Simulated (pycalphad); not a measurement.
Effect of Sn content in Al-Sn

All values are pycalphad results on the COST 507 light-alloy database (1999) (1 atm), not direct measurements. These are 1990s assessments: newer ones move some temperatures and phases. Amounts are mole fractions of atoms.

```csv
alloy,liquidus (K),first solid,solidus (K),phases at 375 K
Al-5.679Sn (wt.%),925,FCC_A1,502,"FCC_A1 0.99, BCT_A5 0.01"
Al-10.88Sn (wt.%),918,FCC_A1,502,"FCC_A1 0.97, BCT_A5 0.03"
Al-20.07Sn (wt.%),905,FCC_A1,502,"FCC_A1 0.95, BCT_A5 0.05"
Al-27.94Sn (wt.%),894,FCC_A1,502,"FCC_A1 0.92, BCT_A5 0.08"
Al-54.8Sn (wt.%),869,FCC_A1,502,"FCC_A1 0.78, BCT_A5 0.22"
```

FCC_A1 is fcc; BCT_A5 is bct (Sn).
